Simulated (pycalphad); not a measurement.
CALPHAD calculation (pycalphad, COST 507 light-alloy database (1999)), 1 atm. The data set is of 1999 and partly superseded. Kinetics are ignored, which matters at the lower temperatures.

Molar enthalpy of Zn-6.72Mg (at.%) in equilibrium (SER reference):

```
T (°C)  H (kJ/mol)              phases
------  ----------  ------------------
577          21.21              liquid
547          20.21              liquid
517          19.21              liquid
487          18.21              liquid
457          17.20              liquid
427          16.19              liquid
397          15.19              liquid
387          14.85              liquid
377          14.53              liquid
367           6.82  hcp (Zn) + MG2ZN11
357           6.53  hcp (Zn) + MG2ZN11
337           5.94  hcp (Zn) + MG2ZN11
307           5.08  hcp (Zn) + MG2ZN11
277           4.22  hcp (Zn) + MG2ZN11
247           3.39  hcp (Zn) + MG2ZN11
217           2.56  hcp (Zn) + MG2ZN11
187           1.75  hcp (Zn) + MG2ZN11
157           0.94  hcp (Zn) + MG2ZN11
127           0.15  hcp (Zn) + MG2ZN11
97           -0.64  hcp (Zn) + MG2ZN11
67           -1.41  hcp (Zn) + MG2ZN11
37           -2.18  hcp (Zn) + MG2ZN11
```

Cooling from 377 °C to 367 °C, across the freezing range, releases 7.7 kJ/mol, or 123 J/g. The slope is 33 J/(mol K) in the liquid and 30 J/(mol K) just below the solidus, where it includes any heat of precipitation. Liquidus 370 °C, solidus 367 °C. Changes were sought between steps of 10 K, so a narrower field can be missed.

Database names, with the compositions (at.%) that they take in these runs: MG2ZN11: Zn 85 Mg 15.
